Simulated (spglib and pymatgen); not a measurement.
Space group Pnma (No. 62); a = 11.8294 Å, b = 8.1693 Å, c = 5.9275 Å, α = β = γ = 90.00°

```
atom  site  symmetry       x       y       z
----  ----  --------  ------  ------  ------
Mn      4c       .m.  0.3829  0.2500  0.2623
Pb      8d         1  0.1471  0.0061  0.2984
W       4c       .m.  0.1190  0.2500  0.7520
O       4c       .m.  0.0039  0.2500  0.5220
O       4c       .m.  0.2464  0.7500  0.4464
O       4c       .m.  0.0183  0.2500  0.9896
O       8d         1  0.1389  0.0123  0.7168
O       4c       .m.  0.2301  0.2500  0.4623
```

### Question
How many optical modes are there at Γ, of which symmetry, and which show in IR and Raman spectra?

### Answer
Point group mmm, 40 atoms in the primitive cell, 120 modes. Γ = 18Ag + 12B1g + 18B2g + 12B3g + 12Au + 18B1u + 12B2u + 18B3u. Acoustic: B1u + B2u + B3u. IR active: 17B1u + 11B2u + 17B3u. Raman active: 18Ag + 12B1g + 18B2g + 12B3g. Silent: 12Au. (Labels as in phonopy's character tables, standard setting.)

### Question
Can this crystal be polar, piezoelectric or chiral, and how many independent tensor components has it?

### Answer
```
Property                                                                               Result
------------------------  -------------------------------------------------------------------
Point group                                                                               mmm
Centre of inversion                                                                       yes
Chiral (Sohncke) group                                                                     no
Spontaneous polarisation                                                            forbidden
Dielectric tensor                                       3 independent; non-zero ε11, ε22, ε33
Piezoelectric tensor                                                                 all zero
Elastic tensor            9 independent; non-zero C11, C12, C13, C22, C23, C33, C44, C55, C66
```

(Cartesian frame: a along x, b in the xy plane; Voigt indices.)

The structure is the DFT-relaxed one (GGA, GGA+U or r2SCAN) of Materials Project entry mp-1194656. (spglib and pymatgen; tolerance 0.01 Å.)
